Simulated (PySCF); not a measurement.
Gas-phase reaction: CSe2 + 3 C5H8 (cyclic) ⇌ 2 Se(CH3)2 + 2 C6H6

Method: PySCF energies plus ideal-gas RRHO corrections (1 bar). † marks an energy on the PBE0/def2-TZVP geometry and frequencies; other levels use their own. 6-31G* has spherical d functions here. All species are closed-shell singlets. B3LYP is the form with VWN-RPA correlation. Se: all electrons, no relativistic terms.

```tsv
level	ΔH°(298 K), kJ
B3LYP/6-31G*	-189
B3LYP/def2-TZVP†	-218
M06-2X/def2-TZVP†	-205
PBE/def2-SVP	___
r2SCAN/def2-TZVP†	___
ωB97M-V/def2-TZVP†	___
```

### Question
Some entries are withheld; supply them.

### Answer

- PBE/def2-SVP, ΔH°(298 K), kJ: -160
- r2SCAN/def2-TZVP†, ΔH°(298 K), kJ: -198
- ωB97M-V/def2-TZVP†, ΔH°(298 K), kJ: -200
